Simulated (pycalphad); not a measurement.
CALPHAD calculation (pycalphad, COST 507 light-alloy database (1999)), 1 atm. No gas phase is included, though pure Al would boil below 2777 °C. These are 1990s assessments: newer ones move some temperatures and phases. Diffusion is slow at the low end, where real alloys seldom reach equilibrium.

Q: How does the equilibrium phase assembly of Al-87.61W (wt.%) change on cooling from 2777 °C to 227 °C?

A: 
```json
[
 {"T (°C)": "1652.5", "phases above": "BCC_A2 + LIQUID", "phases below": "AL2W + BCC_A2"},
 {"T (°C)": "1329.5", "phases above": "AL2W + BCC_A2", "phases below": "AL7W3 + BCC_A2"},
 {"T (°C)": "1306.9", "phases above": "AL7W3 + BCC_A2", "phases below": "AL77W23 + BCC_A2"},
 {"T (°C)": "1297.9", "phases above": "AL77W23 + BCC_A2", "phases below": "AL4W + BCC_A2"}
]
```
Changes were sought between steps of 75 K, so a narrower field can be missed. At the top of the range, 2777 °C, the alloy is not yet fully liquid: it holds LIQUID + BCC_A2.

Database names, with the compositions (at.%) that they take in these runs: AL2W: Al 67 W 33; AL4W: Al 80 W 20. BCC_A2 is bcc.
